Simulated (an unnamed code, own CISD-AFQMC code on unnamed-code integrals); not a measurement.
H2Si2, SMILES `[Si]=[SiH2]` (excited triplet) (charge 0, multiplicity 3). This triplet is an excited state, 0.44 eV above the relaxed singlet at the level composite: frozen-core CCSD(T) with HF/cc-pVQZ and the correlation energy extrapolated as X^-3 from cc-pVTZ and cc-pVQZ, plus phaseless AFQMC minus CCSD(T) in cc-pVTZ // B3LYP-D3(BJ)/def2-TZVP (unnamed code), with a statistical error of ±0.01 eV.

Cartesian coordinates (Å):
SMILES: [Si]=[SiH2]
```xyz
4

Si     2.1614    -0.0532     0.0115
Si    -0.1217     0.0030    -0.0006
H     -1.0490    -1.1646    -0.0053
H     -0.9906     1.2148    -0.0056
```
Charge 0, spin multiplicity 3.

Frozen-core energies in cc-pVDZ from the unnamed code at a geometry from B3LYP-D3(BJ)/def2-TZVP; the HF reference has <S^2> = 2.03 and the T1 diagnostic is 0.021.

```csv
level,energy (Ha)
HF,-578.93268
MP2,-579.08089
CCSD,-579.12023
CCSD(T),-579.12648
```

### Question
Estimate the energies of CCSDT, CCSDT(Q), phaseless AFQMC, CISD trial (own CISD-AFQMC code on the unnamed code integrals; ±0.23 mHa) and CCSDTQ, and give each level's difference from CCSDTQ.

### Answer

```tsv
level	energy (Ha)	difference from CCSDTQ (mHa)
MP2	-579.08089	47.50
CCSD	-579.12023	8.15
CCSD(T)	-579.12648	1.90
CCSDT	-579.12798	0.41
CCSDT(Q)	-579.12835	0.04
phaseless AFQMC, CISD trial (own CISD-AFQMC code on the unnamed code integrals; ±0.23 mHa)	-579.12781	0.58
CCSDTQ	-579.12839	0.00
```
